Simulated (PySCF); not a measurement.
Gas-phase reaction: 4 GeH₃Cl → 2 GeCl₂ + 2 GeH₃ + 3 H₂

Energies from PySCF, thermal terms from the rigid-rotor harmonic-oscillator model, ideal gas at 1 bar. † marks an energy on the PBE0/def2-TZVP geometry and frequencies. CCSD(T) freezes the core. Open shells (unrestricted): GeH₃ (multiplicity 2); the rest are closed-shell singlets. Ge: all electrons, no relativistic terms. GeH₃: computed as isolated molecules; such fragments, hydroxides, amides, oligomers or adducts are transient or little studied in the gas. CCSD(T) isn't extrapolated to the basis-set limit.

PBE0/def2-QZVP† gives ΔH°(298 K) = 374 kJ.

Question: What do BLYP/def2-TZVP†, PBE/def2-TZVP†, CCSD(T)/def2-TZVPP† give?

Answer: BLYP/def2-TZVP†: 248 kJ; PBE/def2-TZVP†: 317 kJ; CCSD(T)/def2-TZVPP†: 407 kJ. For scale, ΔH°(298 K) is 374 kJ at this level, 365 kJ at ωB97M-V/def2-TZVP†, and runs from 248 to 433 kJ over the 20 levels computed.
